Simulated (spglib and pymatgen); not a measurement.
Nb5Si3 in I4/mcm

Space group I4/mcm (No. 140); a = b = 6.601 Å, c = 11.927 Å, α = β = γ = 90.00°

| atom | site | symmetry | x | y | z |
|---|---|---|---|---|---|
| Nb | 16l | ..m | 0.3336 | 0.1664 | 0.1488 |
| Nb | 4c | 4/m.. | 0.0000 | 0.0000 | 0.0000 |
| Si | 8h | m.2m | 0.1285 | 0.3715 | 0.0000 |
| Si | 4a | 422 | 0.0000 | 0.0000 | 0.2500 |

Problem. List all atoms of the conventional cell.

Solution. 32 atoms, in fractional coordinates:

```
atom       x       y       z
----  ------  ------  ------
Nb    0.1664  0.3336  0.3512
Nb    0.1664  0.3336  0.6488
Nb    0.1664  0.6664  0.1488
Nb    0.1664  0.6664  0.8512
Nb    0.3336  0.1664  0.1488
Nb    0.3336  0.1664  0.8512
Nb    0.3336  0.8336  0.3512
Nb    0.3336  0.8336  0.6488
Nb    0.6664  0.1664  0.3512
Nb    0.6664  0.1664  0.6488
Nb    0.6664  0.8336  0.1488
Nb    0.6664  0.8336  0.8512
Nb    0.8336  0.3336  0.1488
Nb    0.8336  0.3336  0.8512
Nb    0.8336  0.6664  0.3512
Nb    0.8336  0.6664  0.6488
Nb    0.0000  0.0000  0.0000
Nb    0.0000  0.0000  0.5000
Nb    0.5000  0.5000  0.0000
Nb    0.5000  0.5000  0.5000
Si    0.1285  0.3715  0.0000
Si    0.1285  0.6285  0.5000
Si    0.3715  0.1285  0.5000
Si    0.3715  0.8715  0.0000
Si    0.6285  0.1285  0.0000
Si    0.6285  0.8715  0.5000
Si    0.8715  0.3715  0.5000
Si    0.8715  0.6285  0.0000
Si    0.0000  0.0000  0.2500
Si    0.0000  0.0000  0.7500
Si    0.5000  0.5000  0.2500
Si    0.5000  0.5000  0.7500
```

The structure is the DFT-relaxed one (GGA, GGA+U or r2SCAN) of Materials Project entry mp-13686. (spglib and pymatgen; tolerance 0.01 Å.)
